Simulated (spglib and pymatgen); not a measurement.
Total pair distribution g(r) of the ideal crystal, all pairs weighted alike, broadened by a Gaussian of σ = 0.08 Å:

```
r (Å) | g(r)
      1.1 |  0.00
      1.2 |  0.02
      1.3 | ##### 0.47
      1.4 | ########################## 2.56
      1.5 | ############################## 2.95
      1.6 | ####### 0.72
      1.7 |  0.04
      1.8 | # 0.13
      1.9 | ########## 1.03
      2.0 | ################## 1.78
      2.1 | ####### 0.66
      2.2 | ## 0.17
      2.3 | ########## 0.99
      2.4 | ################### 1.82
      2.5 | ######## 0.79
      2.6 | ### 0.32
      2.7 | ######### 0.86
      2.8 | ############# 1.31
      2.9 | ########## 0.94
      3.0 | #### 0.42
      3.1 | ### 0.34
      3.2 | ######## 0.78
      3.3 | ############ 1.17
      3.4 | ########### 1.11
      3.5 | ########## 0.98
      3.6 | ############ 1.14
      3.7 | ########### 1.12
      3.8 | ######### 0.84
      3.9 | ########## 0.95
      4.0 | ############ 1.22
      4.1 | ############ 1.15
      4.2 | ########## 1.00
      4.3 | ########## 1.03
      4.4 | ########## 0.94
      4.5 | ######## 0.75
      4.6 | ######### 0.86
      4.7 | ############# 1.30
      4.8 | ################## 1.76
      4.9 | ############### 1.47
      5.0 | ########## 0.98
      5.1 | ######### 0.85
      5.2 | ######### 0.88
      5.3 | ########## 1.01
      5.4 | ########### 1.12
      5.5 | ########## 1.00
      5.6 | ######## 0.76
      5.7 | ####### 0.66
      5.8 | ######### 0.84
      5.9 | ########## 0.96
      6.0 | ########### 1.03
```

**Question.** Pick the candidate that matches the pair distribution.
A) Fe2(SO4)3, R-3, hexagonal axes (No. 148), a = b = 8.2311 Å, c = 22.3019 Å, α = β = 90.00°, γ = 120.00°
B) Bi2(SO4)3, C2/c (No. 15), a = 17.3197 Å, b = 6.7870 Å, c = 8.2511 Å, α = γ = 90.00°, β = 101.54°
C) Ta9(FeS3)2, P-62m (No. 189), a = b = 10.3832 Å, c = 6.5705 Å, α = β = 90.00°, γ = 120.00°
D) Pr2(SO4)3, C2/c (No. 15), a = 21.6320 Å, b = 6.7194 Å, c = 6.9708 Å, α = γ = 90.00°, β = 107.16°

**Answer.** A, Fe2(SO4)3, R-3, hexagonal axes (No. 148), a = b = 8.2311 Å, c = 22.3019 Å, α = β = 90.00°, γ = 120.00°

Other candidates: Ta9(FeS3)2, DFT-relaxed, Materials Project mp-3652; Pr2(SO4)3, DFT-relaxed, Materials Project mp-1209756; Bi2(SO4)3, DFT-relaxed, Materials Project mp-1195213.

Coordinates from mp-540767 of the Materials Project (computed, not measured). Analysis: spglib and pymatgen, 0.01 Å.
